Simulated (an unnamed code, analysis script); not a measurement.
# Sr2NiWO6: anisotropy, cost against accuracy

Aim: the energy of Sr2NiWO6 against the direction of its moments, and how it hangs on mesh and method.

Calculated with the unnamed code; LDA, PAW set soft_1 (files made for PBE).

## (1) The structure

The structure is tetragonal, space group I4/m (No. 87). Conventional cell: a = 5.557 Å, b = 5.557 Å, c = 7.913 Å, α = 90.00°, β = 90.00°, γ = 90.00°. Nearest to Sr lie 12 O at 2.62 to 2.97 Å. Nearest to Ni lie 6 O at 2.02 to 2.04 Å. Nearest to W lie 6 O at 1.92 to 1.94 Å. O has 1 W at 1.92 Å and 1 Ni at 2.04 Å and 4 Sr at 2.62 to 2.97 Å nearest. O has 1 W at 1.94 Å and 1 Ni at 2.02 Å and 4 Sr at 2.78 Å nearest. Farther neighbours and most contacts between anions are not listed.

## (2) Two spin channels first

The work starts on two spin channels, which tell the size of the moments.

File input.yaml:

```yaml
crystal:
  lattice:
    - [-2.77855, 2.77855, 3.95655]
    - [2.77855, -2.77855, 3.95655]
    - [2.77855, 2.77855, -3.95655]
  atoms:
    - { symbol: Sr, position: [0.75, 0.25, 0.5] }
    - { symbol: Sr, position: [0.25, 0.75, 0.5] }
    - { symbol: Ni, position: [0.0, 0.0, 0.0], spin: 2.0 }
    - { symbol: W, position: [0.5, 0.5, 0.0] }
    - { symbol: O, position: [0.227, 0.289, 0.516] }
    - { symbol: O, position: [0.289, 0.773, 0.062] }
    - { symbol: O, position: [0.773, 0.711, 0.484] }
    - { symbol: O, position: [0.711, 0.227, 0.938] }
    - { symbol: O, position: [0.255, 0.255, 0.0] }
    - { symbol: O, position: [0.745, 0.745, 0.0] }
magnetization:
  spin_polarized: true
kpoints:
  mp_grid: { grid: [4, 4, 4] }
hamiltonian:
  xc: lda
  pseudopotentials: { kind: paw, paw: { folder: soft_1 }, xc_functional: pbe }
scf:
  occupations: { method: fermi_dirac, width: 0.05 }
  max_iter: 120
  convergence: { dr2_threshold: 1.0e-08 }
  lower_state_search: "off"
output:
  write_density: true
  write_potential: true
  elf: true
  volumetric_format: npy
```

Run with:

```console
> dft run input.yaml --threads 1 --pin off --max-ram 2560MiB --backend cpu --events-out ev --progress --plain --runs-dir out
```

Numbers of over 12 decimals in the logs are rounded to 6 here.

The log of the run:

```text
Engine: dft, x86_64-unknown-linux-gnu
Pseudopotentials: kind: paw
Pseudopotential: Sr, paw, valence charge 10, recommended cutoff 420 eV (normal), soft_1/Sr.paw
Pseudopotential: Ni, paw, valence charge 18, recommended cutoff 420 eV (normal), soft_1/Ni.paw
Pseudopotential: W, paw, valence charge 14, recommended cutoff 420 eV (normal), soft_1/W.paw
Pseudopotential: O, paw, valence charge 6, recommended cutoff 420 eV (normal), soft_1/O.paw
Functional definition: SPW92
  exchange = slater_x
  correlation = pw_c
Crystal: 10 atoms, lattice volume = 122.184 Å³
Basis set: ecut = 420 eV, 2421 PW (Γ)
Bands: 55, of which v1, the nominal top of the filled ones, is band 44 counted from 1 (43 counted from 0)
Symmetry: 8 space group operations
Space group: I4/m (ITA 87), of the structure as read, at distance tolerance 5.0e-5 Å
Magnetic group: BNS 87.75 (UNI 735), of the structure as read, at distance tolerance 5.0e-5 Å
k-points: 14 of 64
Non-local potential: Sr, projectors of the file, l = 0: 3, l = 1: 2, l = 2: 2
Non-local potential: Ni, projectors of the file, l = 0: 3, l = 1: 2, l = 2: 3, l = 3: 1
Non-local potential: W, projectors of the file, l = 0: 3, l = 1: 2, l = 2: 2, l = 3: 1
Non-local potential: O, projectors of the file, l = 0: 2, l = 1: 2, l = 2: 1
PAW form: soft (Blöchl's): semilocal exchange-correlation on the pseudo side does not see the compensation charge
PAW frozen core: Sr, regenerated for the run's functional, and the local potential with it (the file was generated under x = pbe(κ = 0.804, μ = 0.219515), c = pbe(β = 0.066725))
PAW frozen core: Ni, regenerated for the run's functional, and the local potential with it (the file was generated under x = pbe(κ = 0.804, μ = 0.219515), c = pbe(β = 0.066725))
PAW frozen core: W, regenerated for the run's functional, and the local potential with it (the file was generated under x = pbe(κ = 0.804, μ = 0.219515), c = pbe(β = 0.066725))
PAW frozen core: O, regenerated for the run's functional, and the local potential with it (the file was generated under x = pbe(κ = 0.804, μ = 0.219515), c = pbe(β = 0.066725))
PAW one-centre angular grid: Sr, 110 points (default); XC on 64 Gauss nodes
PAW one-centre angular grid: Ni, 590 points (default); XC on 64 Gauss nodes
PAW one-centre angular grid: W, 590 points (default); XC on 64 Gauss nodes
PAW one-centre angular grid: O, 110 points (default); XC on 64 Gauss nodes
Initial density: superposition of atomic densities (chi_scale 0.1, normalization cell, long waves kept (reshape's long-wave potential 0.01 eV rms))
Starting moments: Σ|m| = 2 μB on 1 of 10 sites
Initial wavefunctions: pseudopotential atomic-orbital guess
Functional: x = slater, c = lda
SCF iter   1: F=—  HF=-26146.810229 eV  |F-HF|=—  |Δ(HF+E_count)|=         —  Δρ=1.93e-1 (↑5.57e-2 ↓1.93e-1)  dr2=8.03e1  dr2_m=6.62e0  M=0.718 μB ∫|m|=0.732 μB  β_m=0.30  ethr=3.10e-3  ⟨swp⟩=9.6  Hψ=7517  notcnv=0
preconditioner: auto → Kerker (q_TF=auto, 2.583 Å⁻¹)  [metal: Δε(μ)=0.010 eV  Ē_g=13.706 eV  σ=0.050 eV  W_gap=0.05  n_scr=26 (ndim 8)  ℏωp=27.7 eV  f_vac=0.000  D(μ)=7.33/eV (n_scr^D=64)]
spin=Collinear: Kerker preconditioning applied to the charge; magnetization (m = ρ↑ − ρ↓) channel mixes plain (no charge-response kernel on spin).
SCF iter   2: F=—  HF=-26137.198618 eV  |F-HF|=—  |Δ(HF+E_count)|=    9.61e0  Δρ=4.69e-2 (↑4.69e-2 ↓4.58e-2)  dr2=1.43e1  dr2_m=3.37e-1  M=1.987 μB ∫|m|=2.033 μB  β_m=0.30  ethr=3.10e-3  ⟨swp⟩=4.0  Hψ=3665  notcnv=0  defer=103
preconditioner: auto → Resta (q_TF=auto, 2.583 Å⁻¹)  ε∞=5.4  [insulator: Δε(μ)=0.271 eV  Ē_g=13.164 eV  σ=0.050 eV  W_gap=0.86  n_scr=26 (ndim 8)  ℏωp=27.7 eV  f_vac=0.000  D(μ)=0.24/eV (n_scr^D=0)  ε∞_Penn≈5.4]
spin=Collinear: Resta preconditioning applied to the charge; magnetization (m = ρ↑ − ρ↓) channel mixes plain (no charge-response kernel on spin).
SCF iter   3: F=—  HF=-26134.253983 eV  |F-HF|=—  |Δ(HF+E_count)|=    2.94e0  Δρ=3.27e-2 (↑2.46e-2 ↓3.27e-2)  dr2=5.51e0  dr2_m=3.51e-1  M=1.942 μB ∫|m|=1.989 μB  β_m=0.30  ethr=3.10e-3  ⟨swp⟩=3.1  Hψ=3415  notcnv=0  defer=103
SCF iter   4: F=—  HF=-26133.129566 eV  |F-HF|=—  |Δ(HF+E_count)|=    1.12e0  Δρ=1.63e-2 (↑1.63e-2 ↓1.38e-2)  dr2=7.50e-1  dr2_m=9.04e-2  M=1.994 μB ∫|m|=2.088 μB  β_m=0.30  ethr=3.10e-3  ⟨swp⟩=4.0  Hψ=3130  notcnv=0  defer=88
SCF iter   5: F=—  HF=-26133.465208 eV  |F-HF|=—  |Δ(HF+E_count)|=   3.36e-1  Δρ=1.68e-2 (↑1.68e-2 ↓1.61e-2)  dr2=1.72e0  dr2_m=6.47e-2  M=1.999 μB ∫|m|=2.075 μB  β_m=0.30  ethr=8.52e-4  ⟨swp⟩=4.1  Hψ=3349  notcnv=0  defer=87
SCF iter   6: F=—  HF=-26133.198301 eV  |F-HF|=—  |Δ(HF+E_count)|=   2.67e-1  Δρ=9.93e-3 (↑9.93e-3 ↓6.76e-3)  dr2=4.52e-1  dr2_m=2.42e-2  M=1.999 μB ∫|m|=2.106 μB  β_m=0.30  ethr=8.52e-4  ⟨swp⟩=4.5  Hψ=3299  notcnv=0  defer=90
SCF iter   7: F=—  HF=-26133.125723 eV  |F-HF|=—  |Δ(HF+E_count)|=   7.26e-2  Δρ=7.52e-3 (↑4.44e-3 ↓7.52e-3)  dr2=6.12e-2  dr2_m=3.19e-2  M=1.998 μB ∫|m|=2.087 μB  β_m=0.30  ethr=5.14e-4  ⟨swp⟩=3.7  Hψ=2628  notcnv=0  defer=87
Mixer restart at iter 7: flushing history
spin-set hold released at iteration 7 (the charge has settled, or the pull on large starting moments outlasts its swing): the magnetisation degrees of freedom join the quasi-Newton model from the next iteration; the mixer history was flushed
SCF iter   8: F=—  HF=-26133.126266 eV  |F-HF|=—  |Δ(HF+E_count)|=   5.43e-4  Δρ=4.06e-3 (↑3.36e-3 ↓4.06e-3)  dr2=6.89e-3  dr2_m=1.42e-2  M=1.999 μB ∫|m|=2.091 μB  β_m=0.48  ethr=6.95e-5  ⟨swp⟩=2.3  Hψ=2234  notcnv=0  defer=87
SCF iter   9: F=—  HF=-26133.134454 eV  |F-HF|=—  |Δ(HF+E_count)|=   8.19e-3  Δρ=4.30e-3 (↑9.36e-4 ↓4.30e-3)  dr2=1.82e-2  dr2_m=4.64e-3  M=1.998 μB ∫|m|=2.089 μB  β_m=0.48  ethr=7.83e-6  ⟨swp⟩=2.0  Hψ=2742  notcnv=0  defer=87
SCF iter  10: F=—  HF=-26133.133589 eV  |F-HF|=—  |Δ(HF+E_count)|=   8.65e-4  Δρ=6.87e-4 (↑6.87e-4 ↓4.58e-4)  dr2=9.78e-4  dr2_m=4.19e-5  M=1.998 μB ∫|m|=2.095 μB  β_m=0.45  ethr=7.83e-6  ⟨swp⟩=2.1  Hψ=2961  notcnv=0  defer=87
SCF iter  11: F=—  HF=-26133.133339 eV  |F-HF|=—  |Δ(HF+E_count)|=   2.50e-4  Δρ=1.94e-4 (↑1.53e-4 ↓1.94e-4)  dr2=8.94e-5  dr2_m=1.27e-5  M=1.998 μB ∫|m|=2.095 μB  β_m=0.58  ethr=1.11e-6  ⟨swp⟩=2.0  Hψ=2824  notcnv=0  defer=87
SCF iter  12: F=—  HF=-26133.133317 eV  |F-HF|=—  |Δ(HF+E_count)|=   2.19e-5  Δρ=5.26e-5 (↑5.26e-5 ↓4.83e-5)  dr2=7.49e-6  dr2_m=4.59e-7  M=1.998 μB ∫|m|=2.096 μB  β_m=0.79  ethr=1.02e-7  ⟨swp⟩=2.0  Hψ=2054  notcnv=0  defer=87
SCF iter  13: F=—  HF=-26133.133315 eV  |F-HF|=—  |Δ(HF+E_count)|=   2.58e-6  Δρ=5.34e-5 (↑3.81e-5 ↓5.34e-5)  dr2=6.92e-6  dr2_m=1.07e-7  M=1.998 μB ∫|m|=2.096 μB  β_m=0.83  ethr=8.51e-9  ⟨swp⟩=2.0  Hψ=2684  notcnv=0  defer=87
SCF iter  14: F=—  HF=-26133.133314 eV  |F-HF|=—  |Δ(HF+E_count)|=   8.98e-7  Δρ=8.94e-6 (↑5.38e-6 ↓8.94e-6)  dr2=1.71e-7  dr2_m=9.88e-9  M=1.998 μB ∫|m|=2.096 μB  β_m=0.84  ethr=7.87e-9  ⟨swp⟩=2.1  Hψ=1784  notcnv=0  defer=87
SCF iter  15: F=—  HF=-26133.133314 eV  |F-HF|=—  |Δ(HF+E_count)|=   3.07e-9  Δρ=6.70e-6 (↑4.45e-6 ↓6.70e-6)  dr2=1.11e-7  dr2_m=3.25e-9  M=1.998 μB ∫|m|=2.096 μB  β_m=0.74  ethr=1.94e-10  ⟨swp⟩=2.0  Hψ=2401  notcnv=0  defer=87
SCF iter  16: F=-26133.133314 eV  HF=-26133.133314 eV  |F-HF|=2.80e-10  |Δ(HF+E_count)|=   1.53e-8  Δρ=6.25e-7 (↑5.19e-7 ↓6.25e-7)  dr2=9.68e-10  dr2_m=2.01e-10  M=1.998 μB ∫|m|=2.096 μB  ethr=1.14e-11  ⟨swp⟩=11.4  Hψ=6054  notcnv=0
SCF 1 converged in 16 iterations: F = -26133.133314 eV  dr2 = 9.68e-10
  greatest PAW one-centre occupation: 1.002 electrons in one spin orbital (limit 2), on the Ni atom at site 2 (counted from 0), in its partial waves of l = 1
SCF converged after 16 iterations
Magnetization: 1.9983 μB (44.9992 up, 43.0008 down)
Absolute magnetization: 2.0943 μB (∫|ρ↑−ρ↓|, with the PAW one-centre terms)
Spin contamination: 0.0105 ħ² per cell (⟨S²⟩ above its minimum at these occupations)
Per-site moments (μB) at R_I (Å): [(-0.00202174, 1.081956), (-0.00202174, 1.081956), (1.536151, 0.83235920625), (0.018436, 0.790928), (0.067915, 0.790928), (0.067915, 0.790928), (0.067915, 0.790928), (0.067915, 0.790928), (0.065212, 0.79971766875), (0.065212, 0.79971766875)]
Free energy (F): -26133.133314 eV
Harris-Foulkes:  -26133.133314 eV  (|F-HF|=2.80e-10)
Internal energy: -26133.132747 eV  (E = F + TS)
E sigma→0 (E₀):  -26133.133031 eV
Entropy (-TS):   -0.000567 eV (-0.057 meV/atom)
Fermi energy:    11.385868 eV
--- Per-component energies (eV) ---
  E_band       = -689.276712
  E_kinetic    = 2221.672557
  E_local      = -8035.253559  (includes V_loc(G=0)·N_el)
  E_nonlocal   = 671.407856
  E_hartree    = 3398.430683
  E_xc         = -1146.073929
  E_vxc        = -1229.246432  (∫ρ·V_xc dr)
  E_paw        = -16006.570809  (= ΣΔE_a)
  E_vpaw       = -1114.723867  (= ΣTr[D̂ρ^β])
  E_aug_tail   = 0.005675  (compensation charges beyond the density's cutoff)
  E_ewald      = -7238.638391
  E_core_change = 1.887169  (= ΣΔE_core)
  E_smearing   = -0.000567  (= −TS)
  E_closure    = -0.000000  (closes the sum)
  Σ components = -26133.133314   (vs F -26133.133314, Δ=0.00e0)
--- Band table (eV; the first three rows and the last of 28) ---
  k-point 0 ↑: bands = [... 40 lower, 9.1681, 9.6697, 9.6697, 9.6840, 9.9598, 13.0989, 13.0989, 13.2425, ... 7 higher]
  k-point 1 ↑: bands = [... 40 lower, 9.5887, 9.7265, 9.8988, 9.9527, 10.6589, 13.0057, 13.3564, 13.4453, ... 7 higher]
  k-point 2 ↑: bands = [... 40 lower, 9.5734, 9.7019, 9.9106, 10.1053, 10.3573, 12.9278, 13.7265, 13.7397, ... 7 higher]
  k-point 13 ↓: bands = [... 40 lower, 10.1010, 10.9909, 10.9909, 11.5991, 12.0639, 13.2100, 13.7995, 13.7995, ... 7 higher]
```

Elapsed: 50 s, on 1 thread of Intel Xeon at 2.50GHz (Skylake/Cascade Lake), shared host; peak memory 0.49 GiB.

Spin moment in the atom's sphere by atom:

```csv
atom,spin moment in the atom's sphere (μB)
Sr1,0.00
Sr2,0.00
Ni3,1.54
W4,0.02
O5,0.07
O6,0.07
O7,0.07
O8,0.07
O9,0.07
O10,0.07
```

Tables count atoms from 1; parts of the log count from 0.

The run ends ferromagnetic, with a net moment of 2.00 μB a cell. With one Ni atom carrying the moment, parallel order of its images is forced by the cell, not found.

Spin density in the ac plane of the conventional cell at fractional y = 0.000, with atoms of Sr and Ni and W and O within 0.2 Å of it.

Values in e/Å³, 21 rows by 15 columns, each cell a mean:
```
3.0 0.4 0.0 0.0 0.0 0.0 0.0 0.0 0.0 0.0 0.0 0.0 0.0 0.1 1.7
0.6 0.1 0.0 0.0 0.0 0.0 0.0 0.0 0.0 0.0 0.0 0.0 0.0 0.0 0.3
0.0 0.0 0.0 0.0 0.0 0.0 0.0 0.0 0.0 0.0 0.0 0.0 0.0 0.0 0.0
0.0 0.0 0.0 0.0 0.0 0.0 0.0 0.0 0.0 0.0 0.0 0.0 0.0 0.0 0.0
0.2 0.0 0.0 0.0 0.0 0.0 0.0 0.0 0.0 0.0 0.0 0.0 0.0 0.0 0.1
0.1 0.0 0.0 0.0 0.0 0.0 0.0 0.0 0.0 0.0 0.0 0.0 0.0 0.0 0.1
0.1 0.0 0.0 0.0 0.0 0.0 0.0 0.0 0.0 0.0 0.0 0.0 0.0 0.0 0.0
0.0 0.0 0.0 0.0 0.0 0.0 0.0 0.0 0.0 0.0 0.0 0.0 0.0 0.0 0.0
0.0 0.0 0.0 0.0 0.0 0.0 0.0 0.0 0.0 0.0 0.0 0.0 0.0 0.0 0.0
0.0 0.0 0.0 0.0 0.0 0.0 0.0 0.0 0.0 0.0 0.0 0.0 0.0 0.0 0.0
0.0 0.0 0.0 0.0 0.0 0.0 0.0 0.0 0.0 0.0 0.0 0.0 0.0 0.0 0.0
0.0 0.0 0.0 0.0 0.0 0.0 0.0 0.0 0.0 0.0 0.0 0.0 0.0 0.0 0.0
0.0 0.0 0.0 0.0 0.0 0.0 0.0 0.0 0.0 0.0 0.0 0.0 0.0 0.0 0.0
0.0 0.0 0.0 0.0 0.0 0.0 0.0 0.0 0.0 0.0 0.0 0.0 0.0 0.0 0.0
0.1 0.0 0.0 0.0 0.0 0.0 0.0 0.0 0.0 0.0 0.0 0.0 0.0 0.0 0.0
0.1 0.0 0.0 0.0 0.0 0.0 0.0 0.0 0.0 0.0 0.0 0.0 0.0 0.0 0.1
0.1 0.0 0.0 0.0 0.0 0.0 0.0 0.0 0.0 0.0 0.0 0.0 0.0 0.0 0.1
0.0 0.0 0.0 0.0 0.0 0.0 0.0 0.0 0.0 0.0 0.0 0.0 0.0 0.0 0.0
0.2 0.0 0.0 0.0 0.0 0.0 0.0 0.0 0.0 0.0 0.0 0.0 0.0 0.0 0.1
1.3 0.1 0.0 0.0 0.0 0.0 0.0 0.0 0.0 0.0 0.0 0.0 0.0 0.0 0.7
4.6 0.8 0.0 0.0 0.0 0.0 0.0 0.0 0.0 0.0 0.0 0.0 0.0 0.2 2.7
```
Columns run along a (5.6 Å), rows up along c (7.9 Å), edges of the conventional cell, whose origin can differ from the input's. Atoms in or near the plane, at fractional coordinates: Sr at (0.50, 0.75), Sr at (0.50, 0.25), Ni at (0.00, 0.00), W at (0.00, 0.50), O at (0.00, 0.26), O at (0.00, 0.74).

Valence density in the ac plane of the conventional cell at fractional y = 0.000, with atoms of Sr and Ni and W and O within 0.2 Å of it. It is the smooth field of the valence electrons, not physical close to the nuclei.

Ten steps, logarithmic in the rise over the least value, from '0' (0 e/Å³) to '9' (43 e/Å³), each cell a mean:
```
962000000000148
421000000000013
110000121000001
320001333200013
541002434310135
641002434310135
431001333210024
210000121100012
431000000000024
542100000000145
553100000000145
542000000000135
321000010000013
321001232100012
531002344310024
641002433310135
531002344310024
210001232100012
210000010000012
641000000000026
962000000000149
```
Columns run along a (5.6 Å), rows up along c (7.9 Å), edges of the conventional cell, whose origin can differ from the input's. Atoms in or near the plane, at fractional coordinates: Sr at (0.50, 0.75), Sr at (0.50, 0.25), Ni at (0.00, 0.00), W at (0.00, 0.50), O at (0.00, 0.26), O at (0.00, 0.74).

ELF in the ac plane of the conventional cell at fractional y = 0.000, with atoms of Sr and Ni and W and O within 0.2 Å of it. It is the smooth field of the valence electrons, not physical close to the nuclei.

Values, 21 rows by 15 columns, each cell a mean:
```
0.78 0.46 0.18 0.10 0.11 0.09 0.05 0.03 0.04 0.08 0.11 0.10 0.13 0.29 0.66
0.26 0.22 0.14 0.08 0.06 0.06 0.10 0.16 0.13 0.07 0.06 0.08 0.11 0.18 0.24
0.28 0.23 0.14 0.06 0.05 0.21 0.52 0.67 0.61 0.35 0.09 0.04 0.10 0.20 0.27
0.74 0.67 0.42 0.10 0.15 0.61 0.80 0.77 0.80 0.76 0.33 0.06 0.26 0.58 0.72
0.59 0.79 0.66 0.18 0.27 0.78 0.70 0.28 0.51 0.82 0.53 0.10 0.46 0.78 0.68
0.49 0.76 0.69 0.20 0.26 0.78 0.70 0.26 0.48 0.81 0.53 0.11 0.49 0.79 0.64
0.71 0.72 0.53 0.16 0.14 0.61 0.82 0.75 0.78 0.75 0.33 0.08 0.35 0.68 0.73
0.41 0.34 0.22 0.10 0.06 0.20 0.53 0.70 0.63 0.36 0.09 0.08 0.16 0.29 0.40
0.54 0.41 0.17 0.13 0.11 0.07 0.10 0.18 0.15 0.08 0.10 0.13 0.13 0.31 0.50
0.49 0.64 0.33 0.16 0.19 0.13 0.06 0.03 0.04 0.10 0.18 0.19 0.20 0.54 0.57
0.26 0.63 0.38 0.17 0.21 0.16 0.08 0.03 0.04 0.12 0.20 0.20 0.23 0.60 0.46
0.60 0.57 0.26 0.15 0.17 0.11 0.06 0.05 0.05 0.07 0.14 0.16 0.16 0.46 0.63
0.41 0.31 0.16 0.11 0.09 0.10 0.26 0.40 0.33 0.14 0.07 0.10 0.13 0.22 0.38
0.58 0.52 0.34 0.11 0.08 0.38 0.71 0.81 0.78 0.57 0.16 0.07 0.23 0.46 0.56
0.65 0.78 0.63 0.18 0.21 0.71 0.77 0.55 0.69 0.82 0.44 0.09 0.44 0.75 0.71
0.46 0.76 0.70 0.20 0.28 0.79 0.66 0.16 0.41 0.81 0.56 0.11 0.49 0.79 0.61
0.72 0.77 0.59 0.16 0.22 0.74 0.78 0.52 0.65 0.81 0.47 0.09 0.39 0.74 0.76
0.58 0.48 0.27 0.08 0.08 0.44 0.75 0.82 0.79 0.61 0.21 0.05 0.16 0.39 0.55
0.16 0.16 0.12 0.07 0.05 0.10 0.29 0.43 0.37 0.17 0.05 0.05 0.09 0.14 0.16
0.48 0.30 0.16 0.10 0.09 0.07 0.05 0.06 0.06 0.06 0.08 0.09 0.12 0.24 0.42
0.90 0.52 0.18 0.10 0.12 0.11 0.06 0.03 0.04 0.09 0.12 0.11 0.13 0.33 0.79
```
Columns run along a (5.6 Å), rows up along c (7.9 Å), edges of the conventional cell, whose origin can differ from the input's. Atoms in or near the plane, at fractional coordinates: Sr at (0.50, 0.75), Sr at (0.50, 0.25), Ni at (0.00, 0.00), W at (0.00, 0.50), O at (0.00, 0.26), O at (0.00, 0.74).

The folder named start holds the saved collinear state.

[end of part 1 of 2]

[Logs and program files are shortened in this print: banners, set-up blocks, solver, clock and traceback lines can be left out without a mark of their own.]

[Logs are printed without paths, hosts, clocks, repeated set-up lines and the standing remarks that a program may print on its own settings, such as how far it seeks lower states.]

[Hosts, paths, dates, database ids (printed as entryN), source tags and the programs' standing remarks are cut or masked in the printed files.]
